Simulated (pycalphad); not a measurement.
Computed with pycalphad from the COST 507 light-alloy database (1999), at 1 atm. These are 1990s assessments: newer ones move some temperatures and phases. Amounts are mole fractions of atoms.

Problem. Give the equilibrium state of Al-1.524Mn-1.427Fe (wt.%) at 570 K.

Solution. 
```
T = 570.00 K, P = 101325 Pa, N = 1 mol of atoms
G = -20205 J/mol, H = 5199 J/mol, S = 44.57 J/(mol K)  (SER reference)
chemical potentials (J/mol): Al -18614, Mn -122949, Fe -132523
phase             fraction      x(Al)      x(Mn)      x(Fe)
FCC_A1              0.8978     1.0000   4.92e-06   1.67e-07
AL6MN               0.1022     0.8571     0.0743     0.0685
```

Problem. Give the equilibrium state of Al-1.524Mn-1.427Fe (wt.%) at 930 K.

Solution. 
```
T = 930.00 K, P = 101325 Pa, N = 1 mol of atoms
G = -39066 J/mol, H = 26874 J/mol, S = 70.90 J/(mol K)  (SER reference)
chemical potentials (J/mol): Al -37678, Mn -123303, Fe -143014
phase             fraction      x(Al)      x(Mn)      x(Fe)
LIQUID              0.9598     0.9908     0.0044     0.0048
AL6MN               0.0402     0.8571     0.0842     0.0586
```

Database names, with the compositions (at.%) that they take in these runs: AL6MN: Al 86 Mn 7 Fe 6. FCC_A1 is fcc.
